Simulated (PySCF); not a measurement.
Gas-phase reaction: ScCl3 + 3 ClF ⇌ ScF3 + 3 Cl2

Computed with PySCF and rigid-rotor harmonic-oscillator thermochemistry at 1 bar. † marks an energy on the PBE0/def2-TZVP geometry and frequencies; other levels use their own. MP2 and CCSD(T) freeze the core. 6-31G* has spherical d functions here. All species are closed-shell singlets. MP2 isn't extrapolated to the basis-set limit; its ΔH°(298 K) is -413.4 kJ in def2-SVP and -423.5 kJ in def2-TZVPP. CCSD(T) isn't extrapolated to the basis-set limit; its ΔH°(298 K) is -399.3 kJ in def2-SVP and -402.0 kJ in def2-TZVPP. The harmonic model lacks anharmonicity and excited electronic states, which grow with temperature; levels with a mode under 35 cm⁻¹ are left out. Soft modes under 120 cm⁻¹ make the harmonic entropy rough for ScCl3, ScF3.

```json
[
 {"level": "CCSD(T)/def2-SVP†", "ΔE electronic, kJ": "-399", "ΔH°(298 K), kJ": "-399", "ΔS°(298 K), J/K": "-20", "ΔG°(1600 K), kJ": "-366"},
 {"level": "HF/6-31G*", "ΔE electronic, kJ": "-393", "ΔH°(298 K), kJ": "-393", "ΔS°(298 K), J/K": "-22", "ΔG°(1600 K), kJ": "-358"},
 {"level": "HF/def2-TZVP†", "ΔE electronic, kJ": "-392", "ΔH°(298 K), kJ": "-392", "ΔS°(298 K), J/K": "-20", "ΔG°(1600 K), kJ": "-359"},
 {"level": "MP2/def2-TZVPP†", "ΔE electronic, kJ": "-423", "ΔH°(298 K), kJ": "-424", "ΔS°(298 K), J/K": "-20", "ΔG°(1600 K), kJ": "-391"},
 {"level": "PBE/def2-SVP", "ΔE electronic, kJ": "-407", "ΔH°(298 K), kJ": "-407", "ΔS°(298 K), J/K": "-18", "ΔG°(1600 K), kJ": "-377"},
 {"level": "PBE0/def2-QZVP†", "ΔE electronic, kJ": "-413", "ΔH°(298 K), kJ": "-413", "ΔS°(298 K), J/K": "-20", "ΔG°(1600 K), kJ": "-380"},
 {"level": "ωB97M-V/def2-TZVP†", "ΔE electronic, kJ": "-405", "ΔH°(298 K), kJ": "-406", "ΔS°(298 K), J/K": "-20", "ΔG°(1600 K), kJ": "-373"}
]
```
ΔH° is lowest at MP2/def2-TZVPP† and highest at HF/def2-TZVP†. No reference value is set beside these.
